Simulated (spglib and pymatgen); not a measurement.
# Nd₂WC₂: one structure

```cif
data_C8Nd8W4
_chemical_formula_sum 'Nd8 W4 C8'
_space_group_name_H-M_alt 'P42/mnm'
_space_group_IT_number 136
_space_group_name_Hall '-P 4n 2n'
_cell_length_a 5.81635
_cell_length_b 5.81635
_cell_length_c 10.39365
_cell_angle_alpha 90.000
_cell_angle_beta 90.000
_cell_angle_gamma 90.000
loop_
_atom_site_label
_atom_site_type_symbol
_atom_site_symmetry_multiplicity
_atom_site_Wyckoff_symbol
_atom_site_fract_x
_atom_site_fract_y
_atom_site_fract_z
_atom_site_occupancy
Nd1 Nd 8 j 0.19644 0.19644 0.34319 1
W1 W 4 f 0.17755 0.17755 0.00000 1
C1 C 4 e 0.00000 0.00000 0.14146 1
C2 C 4 c 0.00000 0.50000 0.00000 1
```

**Question.** Which lines does a powder of this crystal give with Mo Kα radiation (λ = 0.71073 Å)?

**Answer.** Simulated powder pattern, Mo Kα, λ = 0.71073 Å (kinematic, ideal powder, no thermal factors, no anomalous dispersion; the 30 strongest lines at most, above 1 %, up to 2θ = 45°):

```json
[
 {"2θ (°)": "7.84", "I/Imax (%)": "5.0", "hkl": "(002)"},
 {"2θ (°)": "9.91", "I/Imax (%)": "4.0", "hkl": "(110)"},
 {"2θ (°)": "13.71", "I/Imax (%)": "22", "hkl": "(103)"},
 {"2θ (°)": "14.04", "I/Imax (%)": "39", "hkl": "(200)"},
 {"2θ (°)": "15.41", "I/Imax (%)": "100", "hkl": "(113)"},
 {"2θ (°)": "15.70", "I/Imax (%)": "54", "hkl": "(210)"},
 {"2θ (°)": "17.58", "I/Imax (%)": "3.8", "hkl": "(212)"},
 {"2θ (°)": "19.67", "I/Imax (%)": "11", "hkl": "(213)"},
 {"2θ (°)": "19.90", "I/Imax (%)": "11", "hkl": "(220)"},
 {"2θ (°)": "22.28", "I/Imax (%)": "6.0", "hkl": "(310)"},
 {"2θ (°)": "23.19", "I/Imax (%)": "11", "hkl": "(223)"},
 {"2θ (°)": "23.68", "I/Imax (%)": "11", "hkl": "(006)"},
 {"2θ (°)": "24.25", "I/Imax (%)": "34", "hkl": "(303)"},
 {"2θ (°)": "25.27", "I/Imax (%)": "10.0", "hkl": "(313)"},
 {"2θ (°)": "27.63", "I/Imax (%)": "12", "hkl": "(206)"},
 {"2θ (°)": "28.13", "I/Imax (%)": "20", "hkl": "(323)"},
 {"2θ (°)": "28.54", "I/Imax (%)": "19", "hkl": "(216)"},
 {"2θ (°)": "29.18", "I/Imax (%)": "19", "hkl": "(410)"},
 {"2θ (°)": "30.05", "I/Imax (%)": "7.2", "hkl": "(330)"},
 {"2θ (°)": "31.12", "I/Imax (%)": "5.2", "hkl": "(226)"},
 {"2θ (°)": "33.94", "I/Imax (%)": "13", "hkl": "(423)"},
 {"2θ (°)": "37.28", "I/Imax (%)": "6.6", "hkl": "(119)"},
 {"2θ (°)": "37.60", "I/Imax (%)": "8.2", "hkl": "(503)+(433)"},
 {"2θ (°)": "37.92", "I/Imax (%)": "15", "hkl": "(416)"},
 {"2θ (°)": "38.61", "I/Imax (%)": "5.9", "hkl": "(336)"},
 {"2θ (°)": "40.32", "I/Imax (%)": "7.4", "hkl": "(523)"},
 {"2θ (°)": "41.74", "I/Imax (%)": "4.9", "hkl": "(530)"},
 {"2θ (°)": "41.98", "I/Imax (%)": "5.0", "hkl": "(309)"},
 {"2θ (°)": "42.26", "I/Imax (%)": "6.3", "hkl": "(443)"},
 {"2θ (°)": "44.47", "I/Imax (%)": "4.0", "hkl": "(329)"}
]
```

The structure is the DFT-relaxed one (GGA, GGA+U or r2SCAN) of Materials Project entry mp-569275. (spglib and pymatgen; tolerance 0.01 Å.)
